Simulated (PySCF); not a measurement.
H6O3SiSn, SMILES [OH][Sn]([OH])([OH])[SiH3].

The structure is a stationary point at PBE0-D3(BJ)/def2-SVP. The structure was generated by enumeration; whether it is a known compound was not checked. The def2 effective core potentials stand for the cores of Sn; spin–orbit coupling is left out. Other conformers were not sampled.

All values below come from IEF-PCM-ωB97X/def2-SVP run with PySCF 2.14.0.

The values are the electrostatic part of the solvation free energy, E(continuum) − E(gas) at the gas-phase geometry, in a cavity of scaled van der Waals radii (PySCF's table); cavitation and dispersion terms are not included. A continuum can't describe solvent molecules that bind to the metal. In vacuum the orbital gap is 11.55 eV. The dipole moment in vacuum is 0.59 D.

Computed values in water (ε = 78.36), benzene (ε = 2.27), dichloromethane (ε = 8.93):
```json
[
 {"solvent": "water", "ε": "78.36", "ΔG(elec) (kcal/mol)": "-10.5", "dipole (D)": "0.74", "gap (eV)": "11.64"},
 {"solvent": "benzene", "ε": "2.27", "ΔG(elec) (kcal/mol)": "-4.8", "dipole (D)": "0.69", "gap (eV)": "11.60"},
 {"solvent": "dichloromethane", "ε": "8.93", "ΔG(elec) (kcal/mol)": "-8.9", "dipole (D)": "0.73", "gap (eV)": "11.63"}
]
```
